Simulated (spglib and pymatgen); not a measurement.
An unreduced description of a crystal follows.

```yaml
crystal:
  lattice:
    - [-1.31138, 4.78776, 4.07914]
    - [-0.57205, 9.21522, -5.93987]
    - [-3.65747, 1.29610, 2.36303]
  atoms:
    - { symbol: As, position: [0.82219, 0.10016, 0.93015] }
    - { symbol: As, position: [0.95065, 0.47170, 0.80169] }
    - { symbol: As, position: [0.19373, 0.72862, 0.05861] }
    - { symbol: As, position: [0.32219, 0.10016, 0.93015] }
    - { symbol: Pt, position: [0.20378, 0.21857, 0.54856] }
    - { symbol: Pt, position: [0.32219, 0.60016, 0.43015] }
    - { symbol: Pt, position: [0.94060, 0.98175, 0.31174] }
    - { symbol: Pt, position: [0.82219, 0.60016, 0.43015] }
    - { symbol: Sr, position: [0.57407, 0.34828, 0.67827] }
    - { symbol: Sr, position: [0.57031, 0.85204, 0.18203] }
```

What is the symmetry of this crystal? Give space group, standard cell and sites.

Tetragonal, point group 4/mmm, Pearson symbol tP10; the primitive cell holds 10 atoms. Sites, in one of the equivalent choices of origin:

Space group P4/nmm, origin choice 1 (No. 129); a = b = 4.543 Å, c = 9.994 Å, α = β = γ = 90.00°

```json
[
 {"atom": "Sr", "site": "2c", "symmetry": "4mm", "x": "0.0000", "y": "0.5000", "z": "0.2519"},
 {"atom": "As", "site": "2c", "symmetry": "4mm", "x": "0.5000", "y": "0.0000", "z": "0.1285"},
 {"atom": "As", "site": "2b", "symmetry": "-4m2", "x": "0.5000", "y": "0.5000", "z": "0.5000"},
 {"atom": "Pt", "site": "2a", "symmetry": "-4m2", "x": "0.0000", "y": "0.0000", "z": "0.0000"},
 {"atom": "Pt", "site": "2c", "symmetry": "4mm", "x": "0.5000", "y": "0.0000", "z": "0.3816"}
]
```

The structure is the DFT-relaxed one (GGA, GGA+U or r2SCAN) of Materials Project entry mp-1079325. Worked out with spglib and pymatgen to 0.01 Å.
